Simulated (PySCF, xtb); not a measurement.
Mg(Br)(SH) (BrHMgS), SMILES [Br][Mg][SH].

GFN2-xTB (xtb 6.7.1) at its own geometry gives an orbital gap of 2.21 eV and a dipole moment of 5.38 D.

The structure is a stationary point at B3LYP-D3(BJ)/def2-TZVP. Other conformers were not sampled.

Question: What does PySCF with CAM-B3LYP/def2-TZVPD give? (Estimate from the structure and the level; the computed values follow.)

Answer: gap 7.78 eV (levels -8.78 and -1.00 eV), dipole 0.84 D.
